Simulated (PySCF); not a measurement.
Gas-phase reaction: 6 SiOF2 = 4 SiF3 + 2 O2 + Si2O2

Method: PySCF energies plus ideal-gas RRHO corrections (1 bar). † marks an energy on the PBE0/def2-TZVP geometry and frequencies; other levels use their own. 6-31G* has spherical d functions here. Open shells (unrestricted): SiF3 (multiplicity 2), O2 (multiplicity 3); the rest are closed-shell singlets. B3LYP is the form with VWN-RPA correlation. SiOF2, Si2O2: computed as isolated molecules; such fragments, hydroxides, amides, oligomers or adducts are transient or little studied in the gas. The harmonic model lacks anharmonicity and excited electronic states, which grow with temperature; levels with a mode under 35 cm⁻¹ are left out.

```
level               ΔE electronic, kJ  ΔH°(298 K), kJ  ΔS°(298 K), J/K  ΔG°(2500 K), kJ
------------------  -----------------  --------------  ---------------  ---------------
B3LYP/6-31G*                      815             800              150              423
HF/6-31G*                         516             501              152              116
HF/def2-TZVP†                     581             567              149              190
M06-2X/def2-TZVP†                 907             893              149              516
PBE/def2-TZVP†                    895             881              149              504
PBE0/def2-SVP†                    729             715              149              338
PBE0/def2-TZVP                    853             839              149              462
r2SCAN/def2-TZVP†                 899             885              149              508
LDA/def2-TZVP†                    995             981              149              604
ωB97M-V/def2-TZVP†                967             953              149              576
ωB97X-V/def2-TZVP†                911             897              149              520
```
ΔH° is lowest at HF/6-31G* and highest at LDA/def2-TZVP†. No reference value is set beside these.
